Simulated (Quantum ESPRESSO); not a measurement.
**A self-consistent single point of In (I4/mmm, 1 atom in the cell) with Quantum ESPRESSO**

Method of the run: PBE, SSSP 1.1.2 efficiency (PBE) pseudopotentials (plane waves; Quantum ESPRESSO 7.5).

Input as run:

```fortran
&CONTROL
   calculation = 'scf',
   prefix = 'in',
   outdir = './work',
   pseudo_dir = './',
   tprnfor = .true.,
   tstress = .true.,
/
&SYSTEM
   ibrav = 0,
   nat = 1,
   ntyp = 1,
   ecutwfc = 55,
   ecutrho = 440,
   occupations = 'smearing',
   smearing = 'fd',
   degauss = 0.0073499,
/
&ELECTRONS
   conv_thr = 1.0d-10,
   mixing_beta = 0.4,
/
ATOMIC_SPECIES
In   114.8180  In.pbe-dn-rrkjus_psl.0.2.2.UPF
ATOMIC_POSITIONS {angstrom}
In    0.000000000    0.000000000    0.000000000
K_POINTS {automatic}
14 14 14  0 0 0
CELL_PARAMETERS {angstrom}
  -1.647825000     1.647825000     2.520571000
   1.647825000    -1.647825000     2.520571000
   1.647825000     1.647825000    -2.520571000
```

Log, with long lists cut:

```
     file In.pbe-dn-rrkjus_psl.0.2.2.UPF: wavefunction(s)  5S renormalized
     Message from routine setup:
     using ibrav=0 with symmetry is DISCOURAGED, use correct ibrav instead
     G-vector sticks info
     --------------------
     sticks:   dense  smooth     PW     G-vecs:    dense   smooth      PW
     Sum        1463     743    273                28847    10203    2261

     bravais-lattice index     =            0
     lattice parameter (alat)  =       6.4870  a.u.
     unit-cell volume          =     184.7471 (a.u.)^3
     number of atoms/cell      =            1
     number of atomic types    =            1
     number of electrons       =        13.00
     number of Kohn-Sham states=           11
     kinetic-energy cutoff     =      55.0000  Ry
     charge density cutoff     =     440.0000  Ry
     scf convergence threshold =      1.0E-10
     mixing beta               =       0.4000
     number of iterations used =            8  plain     mixing
     Exchange-correlation= PBE
                           (   1   4   3   4   0   0   0)

     crystal axes: (cart. coord. in units of alat)
               a(1) = (  -0.480027   0.480027   0.734267 )
               a(2) = (   0.480027  -0.480027   0.734267 )
               a(3) = (   0.480027   0.480027  -0.734267 )

     reciprocal axes: (cart. coord. in units 2 pi/alat)
               b(1) = (  0.000000  1.041607  0.680952 )
               b(2) = (  1.041607  0.000000  0.680952 )
               b(3) = (  1.041607  1.041607  0.000000 )

     ./In.pbe-dn-rrkjus_psl.0.2.2.UPF
     Pseudo is Ultrasoft + core correction, Zval = 13.0
     Using radial grid of 1241 points,  6 beta functions with:
     Q(r) pseudized with 0 coefficients

     atomic species   valence    mass     pseudopotential
     In               13.00   114.81800     In( 1.00)

     16 Sym. Ops., with inversion, found

   Cartesian axes

     site n.     atom                  positions (alat units)
         1        In     tau(   1) = (   0.0000000   0.0000000   0.0000000  )

     number of k points=   244  Fermi-Dirac smearing, width (Ry)=  0.0073

     Number of k-points >= 100: set verbosity='high' to print them.

     Dense  grid:    28847 G-vectors     FFT dimensions: (  45,  45,  45)

     Smooth grid:    10203 G-vectors     FFT dimensions: (  32,  32,  32)

     Initial potential from superposition of free atoms

     starting charge      12.9963, renormalised to      13.0000

     Self-consistent Calculation

     iteration #  1     ecut=    55.00 Ry     beta= 0.40
     Davidson diagonalization with overlap
     ethr =  1.00E-02,  avg # of iterations =  5.0

     Threshold (ethr) on eigenvalues was too large:
     Diagonalizing with lowered threshold

     Davidson diagonalization with overlap
     ethr =  4.26E-05,  avg # of iterations =  5.7

     total energy              =    -144.84240944 Ry
     estimated scf accuracy    <       0.00587680 Ry

     iteration #  2     ecut=    55.00 Ry     beta= 0.40
     Davidson diagonalization with overlap
     ethr =  4.52E-05,  avg # of iterations =  1.0

     total energy              =    -144.84266813 Ry
     estimated scf accuracy    <       0.00086964 Ry

     iteration #  3     ecut=    55.00 Ry     beta= 0.40
     Davidson diagonalization with overlap
     ethr =  6.69E-06,  avg # of iterations =  2.9

     total energy              =    -144.84287068 Ry
     estimated scf accuracy    <       0.00011322 Ry

   [... 6 blocks of this kind left out ...]

     iteration # 10     ecut=    55.00 Ry     beta= 0.40
     Davidson diagonalization with overlap
     ethr =  3.67E-12,  avg # of iterations =  1.1

     total energy              =    -144.84288676 Ry
     estimated scf accuracy    <          4.0E-10 Ry

     iteration # 11     ecut=    55.00 Ry     beta= 0.40
     Davidson diagonalization with overlap
     ethr =  3.07E-12,  avg # of iterations =  2.0

     End of self-consistent calculation

     Number of k-points >= 100: set verbosity='high' to print the bands.

     the Fermi energy is     9.4460 ev

!    total energy              =    -144.84288676 Ry
     estimated scf accuracy    <          1.9E-12 Ry
     smearing contrib. (-TS)   =      -0.00104575 Ry
     internal energy E=F+TS    =    -144.84184101 Ry

     The total energy is F=E-TS. E is the sum of the following terms:
     one-electron contribution =     -46.06470067 Ry
     hartree contribution      =      34.52967102 Ry
     xc contribution           =     -47.61532367 Ry
     ewald contribution        =     -85.69148768 Ry

     convergence has been achieved in  11 iterations

     Forces acting on atoms (cartesian axes, Ry/au):

     atom    1 type  1   force =     0.00000000    0.00000000    0.00000000

     Total force =     0.000000     Total SCF correction =     0.000000

          total   stress  (Ry/bohr**3)                   (kbar)     P=        0.57
   0.00000535  -0.00000000   0.00000000            0.79       -0.00        0.00
  -0.00000000   0.00000535   0.00000000           -0.00        0.79        0.00
  -0.00000000  -0.00000000   0.00000086           -0.00       -0.00        0.13

   JOB DONE.
```

The run converged in 11 iterations.

The starting cell comes from a database of computed structures (which also holds hypothetical and non-ambient phases and stackings), without a prior relaxation at this level. Its lattice was rescaled by a random factor within 2.5 % of one.

Cost on one core of a shared machine: roughly 80 s.
